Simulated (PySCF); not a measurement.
Gas-phase reaction: 2 CH3SiH2 + C4H8 (trans-2-butene) + Si ⇌ 3 vinylsilane

Computed with PySCF and rigid-rotor harmonic-oscillator thermochemistry at 1 bar. † marks an energy on the PBE0/def2-TZVP geometry and frequencies; other levels use their own. 6-31G* has spherical d functions here. Open shells (unrestricted): CH3SiH2 (multiplicity 2), Si (multiplicity 3); the rest are closed-shell singlets. Spin-orbit splitting is ignored; it lowers the true energy and changes the entropy of Si. B3LYP is the form with VWN-RPA correlation. CH3SiH2: computed as isolated molecules; such fragments, hydroxides, amides, oligomers or adducts are transient or little studied in the gas.

| level | ΔH°(298 K), kJ |
|---|---|
| B3LYP/6-31G* | -391 |
| B3LYP/def2-TZVP† | (withheld) |
| HF/6-31G* | (withheld) |
| PBE0/def2-QZVP† | (withheld) |
| PBE0/def2-TZVP | -392 |
| ωB97X-V/def2-TZVP† | -455 |

Task: Fill in the missing entries.

Result: 
- B3LYP/def2-TZVP†, ΔH°(298 K), kJ: -429
- HF/6-31G*, ΔH°(298 K), kJ: -270
- PBE0/def2-QZVP†, ΔH°(298 K), kJ: -391
